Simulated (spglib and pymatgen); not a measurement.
## YbGePd: a form to analyse

Space group Imm2 (No. 44); a = 4.445 Å, b = 21.266 Å, c = 7.511 Å, α = β = γ = 90.00°

```csv
atom,site,symmetry,x,y,z
Yb,2a,mm2,0.0000,0.0000,0.5372
Yb,2b,mm2,0.0000,0.5000,0.4498
Yb,4d,m..,0.5000,0.1640,0.0450
Yb,4d,m..,0.0000,0.1687,0.4451
Ge,4d,m..,0.0000,0.0624,0.1570
Ge,4d,m..,0.0000,0.2310,0.8329
Ge,4d,m..,0.0000,0.3988,0.1593
Pd,4d,m..,0.5000,0.0709,0.3320
Pd,4d,m..,0.0000,0.1041,0.8272
Pd,4d,m..,0.0000,0.2696,0.1603
```

Problem. Compute the powder pattern for Cu Kα radiation (λ = 1.54184 Å).

Solution. Simulated powder pattern, Cu Kα, λ = 1.54184 Å (kinematic, ideal powder, no thermal factors, no anomalous dispersion; the 30 strongest lines at most, above 1 %, up to 2θ = 90°):

```json
[
 {"2θ (°)": "23.25", "d (Å)": "3.825", "I/Imax (%)": "11", "hkl": "(101)"},
 {"2θ (°)": "33.70", "d (Å)": "2.659", "I/Imax (%)": "44", "hkl": "(132)"},
 {"2θ (°)": "34.50", "d (Å)": "2.600", "I/Imax (%)": "100", "hkl": "(161)"},
 {"2θ (°)": "34.80", "d (Å)": "2.578", "I/Imax (%)": "38", "hkl": "(062)"},
 {"2θ (°)": "38.12", "d (Å)": "2.361", "I/Imax (%)": "12", "hkl": "(033)"},
 {"2θ (°)": "40.00", "d (Å)": "2.254", "I/Imax (%)": "20", "hkl": "(091)"},
 {"2θ (°)": "40.59", "d (Å)": "2.223", "I/Imax (%)": "36", "hkl": "(200)"},
 {"2θ (°)": "41.39", "d (Å)": "2.181", "I/Imax (%)": "45", "hkl": "(103)"},
 {"2θ (°)": "51.57", "d (Å)": "1.772", "I/Imax (%)": "6.0", "hkl": "(0 12 0)"},
 {"2θ (°)": "53.31", "d (Å)": "1.718", "I/Imax (%)": "5.2", "hkl": "(093)"},
 {"2θ (°)": "54.52", "d (Å)": "1.683", "I/Imax (%)": "21", "hkl": "(262)"},
 {"2θ (°)": "54.61", "d (Å)": "1.680", "I/Imax (%)": "6.0", "hkl": "(134)"},
 {"2θ (°)": "55.37", "d (Å)": "1.659", "I/Imax (%)": "4.4", "hkl": "(064)"},
 {"2θ (°)": "56.90", "d (Å)": "1.618", "I/Imax (%)": "7.7", "hkl": "(233)"},
 {"2θ (°)": "57.30", "d (Å)": "1.608", "I/Imax (%)": "9.2", "hkl": "(1 12 1)"},
 {"2θ (°)": "58.30", "d (Å)": "1.583", "I/Imax (%)": "13", "hkl": "(291)"},
 {"2θ (°)": "63.28", "d (Å)": "1.470", "I/Imax (%)": "8.0", "hkl": "(035)"},
 {"2θ (°)": "67.05", "d (Å)": "1.396", "I/Imax (%)": "21", "hkl": "(194)"},
 {"2θ (°)": "67.61", "d (Å)": "1.386", "I/Imax (%)": "5.3", "hkl": "(2 12 0)"},
 {"2θ (°)": "68.18", "d (Å)": "1.376", "I/Imax (%)": "4.8", "hkl": "(1 12 3)+(312)"},
 {"2θ (°)": "69.09", "d (Å)": "1.359", "I/Imax (%)": "4.8", "hkl": "(293)"},
 {"2θ (°)": "69.47", "d (Å)": "1.353", "I/Imax (%)": "5.3", "hkl": "(332)"},
 {"2θ (°)": "69.95", "d (Å)": "1.345", "I/Imax (%)": "13", "hkl": "(361)"},
 {"2θ (°)": "70.87", "d (Å)": "1.330", "I/Imax (%)": "4.2", "hkl": "(264)"},
 {"2θ (°)": "74.40", "d (Å)": "1.275", "I/Imax (%)": "7.7", "hkl": "(303)"},
 {"2θ (°)": "74.68", "d (Å)": "1.271", "I/Imax (%)": "11", "hkl": "(1 15 2)"},
 {"2θ (°)": "77.94", "d (Å)": "1.226", "I/Imax (%)": "8.7", "hkl": "(235)"},
 {"2θ (°)": "80.92", "d (Å)": "1.188", "I/Imax (%)": "4.2", "hkl": "(136)"},
 {"2θ (°)": "81.55", "d (Å)": "1.180", "I/Imax (%)": "3.5", "hkl": "(066)+(2 15 1)"},
 {"2θ (°)": "87.85", "d (Å)": "1.111", "I/Imax (%)": "3.9", "hkl": "(400)"}
]
```

The structure is the DFT-relaxed one (GGA, GGA+U or r2SCAN) of Materials Project entry mp-568724. Analysis: spglib and pymatgen, 0.01 Å.
